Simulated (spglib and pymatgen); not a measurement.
Er(FeGe)$_{6}$ in P6/mmm

Space group P6/mmm (No. 191); a = b = 5.114 Å, c = 8.120 Å, α = β = 90.00°, γ = 120.00°

| atom | site | symmetry | x | y | z |
|---|---|---|---|---|---|
| Er | 1a | 6/mmm | 0.0000 | 0.0000 | 0.0000 |
| Fe | 6i | 2mm | 0.5000 | 0.5000 | 0.2502 |
| Ge | 2c | -6m2 | 0.3333 | 0.6667 | 0.0000 |
| Ge | 2d | -6m2 | 0.3333 | 0.6667 | 0.5000 |
| Ge | 2e | 6mm | 0.0000 | 0.0000 | 0.3462 |

**Question.** What layers does a cut along (001) meet, and what is the surface unit cell?

**Answer.** Surface mesh 5.114 Å × 5.114 Å, angle 120.0°, area 22.65 Å². The stacking repeats (up to a lateral shift) every 8.120 Å. Layers (atoms within 0.1 Å grouped), per mesh:

```tsv
layer	height (Å)	atoms	gap to next (Å)
1	0.00	Er Ge2	2.03
2	2.03	Fe3	0.78
3	2.81	Ge	1.25
4	4.06	Ge2	1.25
5	5.31	Ge	0.78
6	6.09	Fe3	2.03
```

Coordinates from mp-1104963 of the Materials Project (computed, not measured). Worked out with spglib and pymatgen to 0.01 Å.
